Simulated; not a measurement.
# HfCuNi in the AlB2 type: lattice stability ahead of a resistivity run, part 3 of 3

The plan: relax HfCuNi in the AlB2 type, check its phonons, and, if the lattice is stable, compute its Eliashberg function and ρ(T).

DFT PBEsol, scalar-relativistic, plane waves, PAW; PAW set soft_1.

So far, highest frequency, solved or plainly interpolated (cm⁻¹): step 4 (lattice stability: q 2×2×2, k 4×4×6) 283; step 5 (k-mesh 6×6×8, q mesh 3×3×2) 288. Also lowest on path (cm⁻¹): step 4 -64.7; step 5 -77.1. The relaxed cell has a = 4.105, c = 2.932 Å (conventional setting).

The structure was built from a prototype and need not be the compound's stable phase.

### Step 6. Resistivity: q 3×3×2, k 6×6×8, scattering 12×12×12

Phonons, couplings and the Boltzmann equation in one run.

Contents of input.yaml:

```yaml
crystal:
  lattice:
    - [4.1046111114, 0.0, 0.0]
    - [-2.0523055557, 3.5546974951, 0.0]
    - [0.0, 0.0, 2.9323879232]
  atoms:
    - { symbol: Hf, position: [0.0, 0.0, 0.0] }
    - { symbol: Cu, position: [0.3333333333, 0.6666666667, 0.5] }
    - { symbol: Ni, position: [0.6666666667, 0.3333333333, 0.5] }
kpoints:
  mp_grid: { grid: [6, 6, 8] }
hamiltonian:
  xc: pbesol
  pseudopotentials: { kind: paw, paw: { folder: soft_1 }, xc_functional: pbe }
scf:
  occupations: { method: methfessel_paxton, width: 0.2 }
output:
  eigenvalues: true
phonons:
  method: dfpt
  qmesh: [3, 3, 2]
  temperatures: { t_max: 1000, t_step: 50 }
  qpath:
    path:
      - [[0.0, 0.0, 0.0], [0.5, 0.0, 0.0], [0.33333333, 0.33333333, 0.0], [0.0, 0.0, 0.0], [0.0, 0.0, 0.5], [0.5, 0.0, 0.5], [0.33333333, 0.33333333, 0.5], [0.0, 0.0, 0.5]]
      - [[0.5, 0.0, 0.5], [0.5, 0.0, 0.0]]
      - [[0.33333333, 0.33333333, 0.5], [0.33333333, 0.33333333, 0.0]]
    npoints: 10
  electrical_resistivity:
    mesh: [12, 12, 12]
    temperatures: [20.0, 50.0, 77.0, 100.0, 150.0, 200.0, 300.0, 400.0, 600.0, 800.0]
```

Launch:

```console
$ dft run input.yaml --threads 4 --pin off --max-ram 12288MiB --backend cpu --events-out ev --progress --plain --runs-dir out
```

Output:

```text
[the first part of the log is left out]
  E_vxc        = -491.316616  (∫ρ·V_xc dr)
  E_paw        = -10975.082657  (= ΣΔE_a)
  E_vpaw       = -1396.173380  (= ΣTr[D̂ρ^β])
  E_aug_tail   = 0.001755  (compensation charges beyond the density's cutoff)
  E_ewald      = -11472.908964
  E_core_change = 1.654548  (= ΣΔE_core)
  E_smearing   = 0.003418  (= −TS)
  E_closure    = -0.000000  (closes the sum)
  Σ components = -27993.302013   (vs F -27993.302013, Δ=0.00e0)
--- Band table (eV; the first three rows and the last of 35) ---
  k-point 0: bands = ["-94.1992", "-84.2388", "-51.7179", "-51.7179", "-51.6930", "-44.7997", "-44.7997", "-44.7457", "-43.4140", "-12.0575", "-12.0575", "-11.6619", "6.6342", "6.6342", "6.6761", "6.6884", "6.6917", "6.6917", "6.6927", "9.8345", "14.1994", "14.9618", "14.9618", "15.4803", "15.4803", "16.0671", "16.0701", "16.0701", "17.1502", "17.1502", "18.0567", "18.0567", "18.3105", "23.2667", "23.2667", "24.4452", "25.6618", "25.6618"]
  k-point 1: bands = ["-94.1991", "-84.2386", "-51.7178", "-51.7178", "-51.6945", "-44.7994", "-44.7994", "-44.7485", "-43.4057", "-12.0425", "-12.0425", "-11.7982", "6.6426", "6.6426", "6.6739", "6.6769", "6.6889", "6.6889", "6.6930", "10.1923", "14.3491", "14.8775", "14.8775", "15.2917", "15.2917", "16.0577", "16.0577", "16.2523", "17.0277", "17.0277", "18.5368", "18.5368", "18.7193", "22.3416", "22.3416", "24.5270", "25.7560", "26.9127"]
  k-point 2: bands = ["-94.1989", "-84.2382", "-51.7175", "-51.7175", "-51.6982", "-44.7989", "-44.7989", "-44.7550", "-43.3857", "-12.1160", "-12.0061", "-12.0061", "6.6425", "6.6638", "6.6638", "6.6789", "6.6820", "6.6820", "6.6937", "11.1794", "14.6337", "14.6585", "14.6585", "14.9369", "14.9369", "16.0130", "16.0130", "16.6728", "16.8512", "16.8512", "19.5227", "19.6062", "19.6062", "21.2499", "21.2499", "23.7394", "24.7874", "27.7119"]
  k-point 34: bands = ["-94.1986", "-84.2378", "-51.7173", "-51.7167", "-51.7032", "-44.7987", "-44.7981", "-44.7630", "-43.3580", "-12.5286", "-11.9836", "-11.9823", "6.6104", "6.6711", "6.6715", "6.6853", "6.6866", "6.6931", "6.6932", "14.2032", "14.2574", "14.5639", "14.7054", "14.8809", "15.4149", "16.0029", "16.5150", "16.8623", "16.8705", "17.5586", "18.1681", "18.4423", "18.5044", "19.8274", "22.5494", "24.3025", "24.4961", "26.0196"]
--- Phonons (Γ-DFPT): 6 representative perturbations + reference (Σ response iterations 29) ---
  ASR residual: 9.543e-5 → 0.000e0 eV/Å²; symmetrization residual: 1.664e-7 eV/Å²
  ASR residual per site (eV/Å²): 3.20e-5 9.02e-5 9.54e-5
  Γ frequencies (cm⁻¹): 0.00 0.00 0.00 112.47 144.46 144.46 146.40 262.08 262.08
--- Phonons (arbitrary-q DFPT): 6 irreducible q on the 3×3×2 mesh ---
  q = [0.0000, 0.0000, 0.0000] (star 1, of the zone-centre solve; hermiticity 3.32e-8, symmetrization 3.95e-12): -0.00 0.00 0.00 112.47 144.46 144.46 146.40 262.08 262.08
  q = [0.0000, 0.0000, -0.5000] (star 1, 6 solved perturbations in 300 linear systems a pass and spin channel, the states on 65 of 288 k-point pairs; hermiticity 1.57e-8, symmetrization 1.69e-9): 79.34 79.34 103.23 126.52 128.94 128.94 168.85 257.21 257.21
  q = [0.0000, 0.3333, 0.0000] (star 6, 9 solved perturbations on 105 of 288 k-point pairs; hermiticity 3.80e-8, symmetrization 2.91e-13): 47.04 58.61 91.56 110.45 126.81 135.69 160.21 252.99 272.35
  q = [0.0000, 0.3333, -0.5000] (star 6, 9 solved perturbations on 105 of 288 k-point pairs; hermiticity 4.46e-8, symmetrization 7.68e-10): -58.72 80.72 102.91 118.32 142.97 143.43 187.73 252.41 272.06
  q = [0.3333, 0.3333, 0.0000] (star 2, 6 solved perturbations in 465 linear systems a pass and spin channel, the states on 105 of 288 k-point pairs; hermiticity 3.24e-8, symmetrization 4.10e-9): 73.74 75.01 101.70 103.09 111.66 123.08 201.69 221.24 287.60
  q = [0.3333, 0.3333, -0.5000] (star 2, 6 solved perturbations in 465 linear systems a pass and spin channel, the states on 105 of 288 k-point pairs; hermiticity 2.47e-8, symmetrization 2.87e-9): -61.81 -22.63 90.68 108.03 138.82 178.27 215.96 217.83 285.78
  sum rule: each row above includes the acoustic sum rule's correction from the zone centre's row sums; it moved no ω² by more than (0.66 cm⁻¹)²
  mesh force constants: q→R imaginary residual 0.00e0; ASR residual 9.543e-5 → 0.000e0 eV/Å²; symmetrization residual 1.066e-14 eV/Å²
  interpolated dispersion: 93 rows × 9 modes
  density of states and harmonic sums: on the 18×18×22 q-mesh, interpolated from the force constants of a 3×3×2 supercell (no non-analytic term)
  largest difference from the sums on the solved wave vectors: F 1.01e-1 eV, S 1.32e-4 and C_V 3.09e-5 eV/K
  zero-point energy: 0.078999 eV/cell   skipped modes (ω ≤ 0): 160, of them read as no rigid motion or as one in doubt: 157 (3.669e-1 modes/cell left out, lowest -77.10 cm⁻¹)   left out of the sums: 4.08e-2 of the cell's modes: C_V's classical limit lies that fraction below 3 k_B per atom; for a crystal, a wire or a layer, F and S can be off by more, and a phonons.interpolated_qmesh denser along its periods is the remedy for the sampling
Error: electrical resistivity: the mode of lowest frequency at the wavevector [0.0000, -0.5000, -0.5000] is imaginary, -77.10 cm⁻¹ (written negative): the force constants describe an unstable lattice; relax the structure, enlarge phonons.supercell (under dfpt, kpoints.mp_grid), or, with a block electrical_resistivity or superconductivity, name a file of force constants under which the crystal is stable (phonons.electron_phonon_force_constants)
The harmonic force constants that this run solved are whole in <dir>
```

Run time: 3.7 min. Hardware: 4 threads of Arm Neoverse V2, shared host; peak memory 0.87 GiB.

The run ended with an error.

The program's message: “electrical resistivity: the mode of lowest frequency at the wavevector [0.0000, -0.5000, -0.5000] is imaginary, -77.10 cm⁻¹ (written negative): the force constants describe an unstable lattice; relax …”

The run stops because a mode is imaginary on the scattering mesh, where no scattering rate is defined; denser k meshes, other smearings and, between solved wavevectors, finer q meshes show whether the instability is real.

### Step 7. Summary of results

```json
{"phonon run of the rows without a label of their own": "PBEsol, q 3×3×2, k 6×6×8", "softest mode on the q mesh": "-61.8 cm⁻¹ at q = (-0.333, -0.333, 0.5)", "highest frequency, solved or plainly interpolated": "288 cm⁻¹"}
```

**Reading.** The lattice is dynamically unstable at this level: a mode at q = (-0.333, -0.333, 0.5) is imaginary, 61.8i cm⁻¹, so no harmonic coupling constant or resistivity is defined for this structure. These meshes are coarse, and single modes of a metal can move by tens of cm⁻¹ with the k mesh. The coarser mesh found an imaginary mode at another wavevector, which this mesh lacks. Spin–orbit coupling, left out here, matters for Hf. The phonon runs are not spin-polarised. The PAW files were made for PBE; under other functionals the run regenerates their frozen core. The structure was built by hand as an ordered model, and its stability against other phases was not tested.

[Logs are printed without paths, hosts, clocks, repeated set-up lines and the standing remarks that a program may print on its own settings, such as how far it seeks lower states.]

[Hosts, paths, dates, database ids (printed as entryN), source tags and the programs' standing remarks are cut or masked in the printed files.]
